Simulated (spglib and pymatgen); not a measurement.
Er in R-3m

```cif
data_Er9
_chemical_formula_sum 'Er9'
_space_group_name_H-M_alt 'R-3m :H'
_space_group_IT_number 166
_space_group_name_Hall '-R 3 2"'
_cell_length_a 3.54817
_cell_length_b 3.54817
_cell_length_c 25.49723
_cell_angle_alpha 90.000
_cell_angle_beta 90.000
_cell_angle_gamma 120.000
loop_
_atom_site_label
_atom_site_type_symbol
_atom_site_symmetry_multiplicity
_atom_site_Wyckoff_symbol
_atom_site_fract_x
_atom_site_fract_y
_atom_site_fract_z
_atom_site_occupancy
Er1 Er 3 a 0.00000 0.00000 0.00000 1
Er2 Er 6 c 0.00000 0.00000 0.22210 1
```

**Question.** Decompose the zone-centre vibrations into irreducible representations and say which are IR or Raman active.

**Answer.** Point group -3m, 3 atoms in the primitive cell, 9 modes. Γ = A1g + Eg + 2A2u + 2Eu. Acoustic: A2u + Eu. IR active: A2u + Eu. Raman active: A1g + Eg. Silent: none. (Labels as in phonopy's character tables, standard setting.)

**Question.** State what symmetry allows for the dielectric, piezoelectric and elastic tensors.

**Answer.** 
```
Item                                                                                                  Result
------------------------  ----------------------------------------------------------------------------------
Point group                                                                                              -3m
Centre of inversion                                                                                      yes
Chiral (Sohncke) group                                                                                    no
Spontaneous polarisation                                                                           forbidden
Dielectric tensor                                                      2 independent; non-zero ε11, ε22, ε33
Piezoelectric tensor                                                                                all zero
Elastic tensor            6 independent; non-zero C11, C12, C13, C14, C22, C23, C24, C33, C44, C55, C56, C66
```

(Cartesian frame: a along x, b in the xy plane; Voigt indices.)

Structure: Materials Project mp-1184115, relaxed with DFT. (spglib and pymatgen; tolerance 0.01 Å.)
